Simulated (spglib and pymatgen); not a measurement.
Space group I-4 (No. 82); a = b = 9.0442 Å, c = 9.0204 Å, α = β = γ = 90.00°

```json
[
 {"atom": "Ca", "site": "8g", "symmetry": "1", "x": "0.1415", "y": "0.1368", "z": "0.1422"},
 {"atom": "Ga", "site": "8g", "symmetry": "1", "x": "0.2446", "y": "0.4980", "z": "0.0006"},
 {"atom": "Si", "site": "2d", "symmetry": "-4..", "x": "0.5000", "y": "0.0000", "z": "0.2500"},
 {"atom": "Si", "site": "2c", "symmetry": "-4..", "x": "0.0000", "y": "0.5000", "z": "0.2500"},
 {"atom": "H", "site": "8g", "symmetry": "1", "x": "0.3118", "y": "0.3239", "z": "0.3386"},
 {"atom": "O", "site": "8g", "symmetry": "1", "x": "0.1486", "y": "0.1505", "z": "0.4103"},
 {"atom": "O", "site": "8g", "symmetry": "1", "x": "0.4154", "y": "0.1253", "z": "0.1471"},
 {"atom": "O", "site": "8g", "symmetry": "1", "x": "0.1155", "y": "0.1114", "z": "0.8842"},
 {"atom": "O", "site": "8g", "symmetry": "1", "x": "0.1233", "y": "0.4123", "z": "0.1471"}
]
```

Primitive lattice vectors (Å):
```
-4.5221   4.5221   4.5102
 4.5221  -4.5221   4.5102
 4.5221   4.5221  -4.5102
```

Q: Compute the reciprocal basis b1, b2, b3 (a_i·b_j = 2π δ_ij).

A: rows in 1/Å:
```
0.0000  0.6947  0.6966
0.6947  0.0000  0.6966
0.6947  0.6947  0.0000
```

Zone volume 0.6724 Å⁻³.

Q: How many irreducible k-points remain of a Γ-centred 4×4×4 mesh, with time reversal?

A: 14 of 64.

Structure: Materials Project mp-760729, relaxed with DFT. By spglib and pymatgen, symprec 0.01 Å.
